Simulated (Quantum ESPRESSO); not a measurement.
```xyz
10
Lattice="0.0000 5.7270 5.7270 5.7270 0.0000 5.7270 5.7270 5.7270 0.0000" Properties=species:S:1:pos:R:3 pbc="T T T"
Cs     8.5905     8.5905     8.5905
Cs     2.8635     2.8635     2.8635
Tl     5.7270     5.7270     5.7270
Sb     0.0000     0.0000     0.0000
Cl     2.6654     5.7270     5.7270
Cl     8.7885     5.7270     5.7270
Cl     5.7270     2.6654     5.7270
Cl     5.7270     8.7885     5.7270
Cl     5.7270     5.7270     2.6654
Cl     5.7270     5.7270     8.7885
```
The geometry is a computed Materials Project entry, not a measured one. It is Cs2TlSbCl6 in Fm-3m; whether this form has been observed was not checked. Stability against distortions was not tested.

A lattice sum over point charges, one formal value an element (Cs +1, Tl +1, Sb +3, Cl -1), with no Sternheimer factor, costs far less than a self-consistent run. Taken along the main axis of each site's self-consistent tensor, it gives:

```
site                          V along that axis, point charges (a.u.)
----------------------------  ---------------------------------------
Cl (atoms 5, 6, 7, 8, 9, 10)                                    0.040
```

Task: How do the values of a PBE PAW density (pw.x of a modified build of Quantum ESPRESSO, JTH datasets) with the all-electron reconstruction of Petrilli and co-workers compare?

Result: 
| site | Vzz, PAW (a.u.) | PAW over point charges |
|---|---|---|
| Cl | 1.177 | 29 |
  Cores are frozen. Against all-electron runs on small test molecules, this scheme's |Vzz| missed by −3 to −9 % on Cl.
